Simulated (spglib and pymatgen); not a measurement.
Space group Cmcm (No. 63); a = 5.560 Å, b = 8.377 Å, c = 6.780 Å, α = β = γ = 90.00°

```
atom  site  symmetry       x       y       z
----  ----  --------  ------  ------  ------
Mn      4a     2/m..  0.0000  0.0000  0.0000
Se      4c       m2m  0.0000  0.3524  0.2500
O       8f       m..  0.0000  0.2460  0.0474
O       8g       ..m  0.2451  0.4695  0.2500
```

In the conventional cell, repeated periodically, the Se atom at (0.0000, 0.3524, 0.2500) of the first cell is removed; no atom relaxes.

### Question
Which space group has the crystal after this change?

### Answer
Orthorhombic, point group mm2 (order 4, from 8), Pearson symbol oP23. Sites in one of the equivalent settings:

Space group Pmm2 (No. 25); a = 5.560 Å, b = 6.780 Å, c = 8.377 Å, α = 90.00°, β = 90.00°, γ = 90.00°

| atom | site | symmetry | x | y | z |
|---|---|---|---|---|---|
| Mn | 2g | m.. | 0.0000 | 0.2500 | 0.0000 |
| Se | 1d | mm2 | 0.5000 | 0.5000 | 0.1476 |
| Se | 1c | mm2 | 0.5000 | 0.0000 | 0.8524 |
| O | 2h | m.. | 0.5000 | 0.2974 | 0.2540 |
| O | 2h | m.. | 0.5000 | 0.2026 | 0.7460 |
| O | 2e | .m. | 0.2549 | 0.0000 | 0.9696 |
| O | 2f | .m. | 0.2549 | 0.5000 | 0.0305 |
| Mn | 2h | m.. | 0.5000 | 0.2500 | 0.5000 |
| Se | 1a | mm2 | 0.0000 | 0.0000 | 0.3524 |
| O | 2g | m.. | 0.0000 | 0.2974 | 0.7540 |
| O | 2g | m.. | 0.0000 | 0.2026 | 0.2460 |
| O | 2e | .m. | 0.2451 | 0.0000 | 0.4696 |
| O | 2f | .m. | 0.2451 | 0.5000 | 0.5305 |

Coordinates from mp-555327 of the Materials Project (computed, not measured). By spglib and pymatgen, symprec 0.01 Å.
